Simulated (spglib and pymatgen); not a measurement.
A powder of LiErSe2 is tetragonal.

Simulated powder pattern, Cu Kα, λ = 1.54184 Å (kinematic, ideal powder, no thermal factors, no anomalous dispersion; the 18 strongest lines at most, above 1 %, up to 2θ = 90°):

| 2θ (°) | I/Imax (%) |
|---|---|
| 17.59 | 100 |
| 28.25 | 26 |
| 31.20 | 51 |
| 31.88 | 97 |
| 36.64 | 34 |
| 42.58 | 14 |
| 43.11 | 17 |
| 45.21 | 73 |
| 45.71 | 36 |
| 54.17 | 14 |
| 56.38 | 38 |
| 59.96 | 8.2 |
| 66.64 | 11 |
| 74.30 | 16 |
| 75.41 | 16 |
| 75.78 | 16 |
| 83.12 | 12 |
| 84.20 | 24 |

Assign Miller indices and find the cell.

Centring I, a = 5.614 Å, b = 5.614 Å, c = 11.467 Å, α = 90.00°, β = 90.00°, γ = 90.00°. Lines: 17.59° (101), 28.25° (103), 31.20° (004), 31.88° (200), 36.64° (211), 42.58° (105), 43.11° (213), 45.21° (204), 45.71° (220), 54.17° (215), 56.38° (224), 59.96° (321), 66.64° (400), 74.30° (208), 75.41° (404), 75.78° (420), 83.12° (228), 84.20° (424). The structure behind the pattern has space group I4₁/amd, origin choice 1 (No. 141); the lines alone need not fix it.

The structure is the DFT-relaxed one (GGA, GGA+U or r2SCAN) of Materials Project entry mp-35205. By spglib and pymatgen, symprec 0.01 Å.
